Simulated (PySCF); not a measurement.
Gas-phase reaction: CH3CO (acetyl) ⇌ CH2OH + C

Energies from PySCF (xtb for GFN2), thermal terms from the rigid-rotor harmonic-oscillator model, ideal gas at 1 bar. Table values come from the NASA 1993 polynomials. † marks an energy on the PBE0/def2-TZVP geometry and frequencies; other levels use their own. 6-31G* has spherical d functions here. Open shells (unrestricted): CH3CO (acetyl) (multiplicity 2), CH2OH (multiplicity 2), C (multiplicity 3, electronic degeneracy 9). GFN2 has no spin-polarisation term. Spin-orbit splitting is ignored; it lowers the true energy and changes the entropy of C. B3LYP is the form with VWN-RPA correlation. For this reaction the table lies outside the span of B3LYP, CCSD(T), M06-2X, MP2, PBE0, r2SCAN, ωB97M-V, ωB97X-V in their largest bases here; which side is off was not settled. No R ln 2 is added for the mirror-image form of CH2OH. The harmonic model lacks anharmonicity and excited electronic states, which grow with temperature; levels with a mode under 35 cm⁻¹ are left out. Internal rotation in CH3CO (acetyl), CH2OH is treated as a harmonic vibration of one conformer, which makes the entropy rough. The table's entry may be an old estimate for CH3CO (acetyl), CH2OH (not checked at source).

log10 K (1 bar standard state):

| T (K) | table | B3LYP/6-31G* | GFN2-xTB | M06-2X/def2-TZVP† |
|---|---|---|---|---|
| 500 | -69.1 | -69.5 | -87.0 | -67.3 |
| 1000 | -30.8 | -31.2 | -39.9 | -30.0 |
| 1400 | -19.8 | -20.2 | -26.4 | -19.4 |
| 2000 | -11.5 | -12.0 | -16.3 | -11.4 |
| 2500 | -7.7 | -8.2 | -11.6 | -7.6 |
Ten kJ in ΔG° is worth 1.04 decades in K at 500 K and 0.21 at 2500 K.
